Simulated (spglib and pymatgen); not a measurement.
**Zr₄BN₃ structure problem**

An unreduced description of a crystal follows.

```yaml
crystal:
  lattice:
    - [5.42035, -1.99951, 3.16652]
    - [0.84210, -2.63458, 3.74865]
    - [4.76006, -3.15415, -3.28607]
  atoms:
    - { symbol: B, position: [0.73913, 0.70831, 0.34155] }
    - { symbol: N, position: [0.23913, 0.70831, 0.34155] }
    - { symbol: N, position: [0.73913, 0.70831, 0.84155] }
    - { symbol: N, position: [0.23913, 0.70831, 0.84155] }
    - { symbol: Zr, position: [0.73913, 0.20831, 0.84155] }
    - { symbol: Zr, position: [0.73913, 0.20831, 0.34155] }
    - { symbol: Zr, position: [0.23913, 0.20831, 0.84155] }
    - { symbol: Zr, position: [0.23913, 0.20831, 0.34155] }
```

Task: What is the symmetry of this crystal? Give space group, standard cell and sites.

Result: Cubic, point group m-3m, Pearson symbol cP8; the primitive cell holds 8 atoms. Sites, in one of the equivalent choices of origin:

Space group Pm-3m (No. 221); a = 4.659 Å, b = 4.659 Å, c = 4.659 Å, α = 90.00°, β = 90.00°, γ = 90.00°

| atom | site | symmetry | x | y | z |
|---|---|---|---|---|---|
| Zr | 3d | 4/mm.m | 0.0000 | 0.0000 | 0.5000 |
| Zr | 1b | m-3m | 0.5000 | 0.5000 | 0.5000 |
| B | 1a | m-3m | 0.0000 | 0.0000 | 0.0000 |
| N | 3c | 4/mm.m | 0.0000 | 0.5000 | 0.5000 |

Coordinates from mp-1246929 of the Materials Project (computed, not measured). (spglib and pymatgen; tolerance 0.01 Å.)
